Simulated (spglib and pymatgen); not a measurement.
Simulated powder pattern, Cu Kα1, λ = 1.54056 Å (kinematic, ideal powder, no thermal factors, no anomalous dispersion; the 14 strongest lines at most, above 1 %, up to 2θ = 90°):

| 2θ (°) | I/Imax (%) |
|---|---|
| 10.74 | 41 |
| 21.58 | 33 |
| 24.58 | 37 |
| 24.87 | 100 |
| 31.28 | 67 |
| 32.93 | 98 |
| 34.95 | 71 |
| 37.84 | 77 |
| 38.12 | 33 |
| 38.87 | 26 |
| 43.44 | 43 |
| 45.65 | 26 |
| 62.41 | 26 |
| 72.91 | 21 |

Question: To which candidate does the pattern belong?
(A) Sr2Bi2O5, P2₁/m (No. 11), a = 7.4060 Å, b = 6.2075 Å, c = 7.6769 Å, α = γ = 90.00°, β = 104.59°
(B) Sr4Cl6O, P6₃mc (No. 186), a = b = 9.5018 Å, c = 7.2381 Å, α = β = 90.00°, γ = 120.00°
(C) Sr5(Br4Cl)2, P4/n, origin choice 1 (No. 85), a = b = 11.5270 Å, c = 7.0566 Å, α = β = γ = 90.00°
(D) Sr4Ti3O10, I4/mmm (No. 139), a = b = 3.9107 Å, c = 28.1832 Å, α = β = γ = 90.00°

Answer: B, Sr4Cl6O, P6₃mc (No. 186), a = b = 9.5018 Å, c = 7.2381 Å, α = β = 90.00°, γ = 120.00°

Other candidates: Sr4Ti3O10, DFT-relaxed, Materials Project mp-31213; Sr5(Br4Cl)2, DFT-relaxed, Materials Project mp-28021; Sr2Bi2O5, DFT-relaxed, Materials Project mp-760510.

Coordinates from mp-23321 of the Materials Project (computed, not measured). (spglib and pymatgen; tolerance 0.01 Å.)
